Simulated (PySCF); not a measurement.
Species: C₆H₁₃S (charge 0, doublet). It need not be the lowest isomer of its formula. 
Structure (B3LYP-D3(BJ)/def2-TZVP (unnamed code) minimum search):
```xyz
20

C     -3.2486     0.5946    -0.7787
C     -2.3854     0.9999     0.4277
C     -1.6577    -0.1401     1.0503
C     -0.1739    -0.2391     1.0513
C      0.3779    -0.7108    -0.3108
S      2.1893    -0.8633    -0.3918
C      2.6679     0.8848    -0.3604
H     -3.7869     1.4550    -1.1822
H     -2.6340     0.1717    -1.5754
H     -3.9847    -0.1591    -0.4922
H     -1.6704     1.7701     0.1221
H     -3.0426     1.4741     1.1697
H     -2.2390    -0.9923     1.3861
H      0.2628     0.7385     1.2806
H      0.1747    -0.9334     1.8182
H      0.0475    -0.0454    -1.1110
H     -0.0016    -1.7074    -0.5397
H      3.7484     0.9176    -0.4928
H      2.4189     1.3577     0.5886
H      2.1969     1.4294    -1.1795
```
Charge 0, spin multiplicity 2.

Dispersion corrections to the total energy (kcal/mol) from the dftd3 and dftd4 libraries through PySCF: D3(BJ) without and D4 with the three-body term, each with the damping fitted for the functional named.

| functional | D3(BJ) | D4 |
|---|---|---|
| HSE06 | -7.26 | -8.07 |
| LC-wPBE | -10.25 | ? |
| B2GP-PLYP | -6.19 | -4.40 |
| HF | -77.46 | ? |
| BHLYP | ? | -11.47 |
| revPBE | -27.63 | -32.95 |
| BP86 | -16.91 | -13.58 |

Question: Fill in the missing entries.

Answer: 
- LC-wPBE, D4: -11.26
- HF, D4: -36.18
- BHLYP, D3(BJ): -14.16
